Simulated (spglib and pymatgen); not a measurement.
Space group C2/m (No. 12); a = 11.1735 Å, b = 4.2903 Å, c = 4.7566 Å, α = γ = 90.00°, β = 108.69°

```json
[
 {"atom": "Eu", "site": "2a", "symmetry": "2/m", "x": "0.0000", "y": "0.0000", "z": "0.0000"},
 {"atom": "Cu", "site": "4i", "symmetry": "m", "x": "0.2421", "y": "0.5000", "z": "0.1441"},
 {"atom": "Sn", "site": "4i", "symmetry": "m", "x": "0.3590", "y": "0.0000", "z": "0.4281"}
]
```

How many optical modes are there at Γ, of which symmetry, and which show in IR and Raman spectra?

Point group 2/m, 5 atoms in the primitive cell, 15 modes. Γ = 4Ag + 2Bg + 3Au + 6Bu. Acoustic: Au + 2Bu. IR active: 2Au + 4Bu. Raman active: 4Ag + 2Bg. Silent: none. (Labels as in phonopy's character tables, standard setting.)

Coordinates from mp-1069357 of the Materials Project (computed, not measured). By spglib and pymatgen, symprec 0.01 Å.
